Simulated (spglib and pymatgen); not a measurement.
# SmTlS2 in R-3m

Space group R-3m, hexagonal axes (No. 166); a = b = 4.1134 Å, c = 22.4459 Å, α = β = 90.00°, γ = 120.00°

```tsv
atom	site	symmetry	x	y	z
Sm	3a	-3m	0.0000	0.0000	0.0000
Tl	3b	-3m	0.0000	0.0000	0.5000
S	6c	3m	0.0000	0.0000	0.2658
```

Q: What layers does a cut along (001) meet, and what is the surface unit cell?

A: Surface mesh 4.113 Å × 4.113 Å, angle 120.0°, area 14.65 Å². The stacking repeats (up to a lateral shift) every 7.482 Å. Layers (atoms within 0.1 Å grouped), per mesh:

```tsv
layer	height (Å)	atoms	gap to next (Å)
1	0.00	S	1.52
2	1.52	Sm	1.52
3	3.03	S	2.22
4	5.26	Tl	2.22
```

Coordinates from mp-999138 of the Materials Project (computed, not measured). Worked out with spglib and pymatgen to 0.01 Å.
